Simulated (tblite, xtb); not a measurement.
Br4Ge, charge +1, doublet, geometry from GFN2-xTB (a state made from the parent by changing its charge; the spin is typed, not shown lowest). Base run: GFN1-xTB run with xtb 6.7.1.

Geometry (Å):
```xyz
5

Br     2.0590    -0.8828     0.8342
Ge     0.0000     0.0000     0.0000
Br    -1.1455    -1.6895    -1.2442
Br    -1.3653     0.7042     1.8316
Br     0.4517     1.8681    -1.4216
```
Charge +1, spin multiplicity 2.
All else is at xtb's defaults.
Base energy -16.84161 Eh.

Programs used: tblite, xtb; a row that names a program was run with it.

Each row names what was changed in the base input (with any setting that the change needs).

```json
[
 {"change": "base", "ΔE vs base (kcal/mol)": "0.000", "G_solv (kcal/mol)": "-", "SCF cycles": "12"},
 {"change": "acc = 0.1", "ΔE vs base (kcal/mol)": "0.000", "G_solv (kcal/mol)": "-", "SCF cycles": "13"},
 {"change": "program = tblite; method = gfn1; option = (--efield, 0,0,0.1)", "ΔE vs base (kcal/mol)": "-0.289", "G_solv (kcal/mol)": "-", "SCF cycles": "-"},
 {"change": "alpb = acetone", "ΔE vs base (kcal/mol)": "-46.43", "G_solv (kcal/mol)": "-46.50", "SCF cycles": "13"},
 {"change": "gbsa = chcl3", "ΔE vs base (kcal/mol)": "-49.69", "G_solv (kcal/mol)": "-49.81", "SCF cycles": "14"},
 {"change": "etemp = 1000", "ΔE vs base (kcal/mol)": "-3.41", "G_solv (kcal/mol)": "-", "SCF cycles": "11"},
 {"change": "alpb = toluene", "ΔE vs base (kcal/mol)": "-35.30", "G_solv (kcal/mol)": "-35.31", "SCF cycles": "12"}
]
```

ALPB and GBSA are two models with their own fitted parameters for each solvent, which aren't always the measured dielectric constant.
